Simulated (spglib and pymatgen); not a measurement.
TiVO₃: a form to analyse

This cell was written in a non-standard basis with a shifted origin.

```
CELL_PARAMETERS angstrom
     -2.74938    -1.93814    -4.33377
      1.33255     1.00723    -5.22560
      0.53442    -4.69070   -13.04559
ATOMIC_POSITIONS crystal
  O  0.10416 0.74895 0.60022
  O  0.15767 0.84333 0.21759
  O  0.44592 0.51421 0.72650
  O  0.48679 0.46070 0.39738
  O  0.39241 0.41983 0.10913
  O  0.06329 0.80246 0.92934
  Ti 0.77504 0.13158 0.31048
  Ti 0.77504 0.13158 0.01624
  V  0.77504 0.13158 0.51068
  V  0.77504 0.13158 0.81604
```

Task: Find the space group, the conventional cell and the occupied Wyckoff positions.

Result: Trigonal, point group -3, Pearson symbol hR10; the primitive cell holds 10 atoms. Sites, in one of the equivalent choices of origin:

Space group R-3, hexagonal axes (No. 148); a = b = 5.1120 Å, c = 13.8736 Å, α = β = 90.00°, γ = 120.00°

| atom | site | symmetry | x | y | z |
|---|---|---|---|---|---|
| Ti | 6c | 3. | 0.0000 | 0.0000 | 0.1471 |
| V | 6c | 3. | 0.0000 | 0.0000 | 0.3473 |
| O | 18f | 1 | 0.3155 | 0.0136 | 0.2476 |

Structure: Materials Project mp-755657, relaxed with DFT. Analysis: spglib and pymatgen, 0.01 Å.
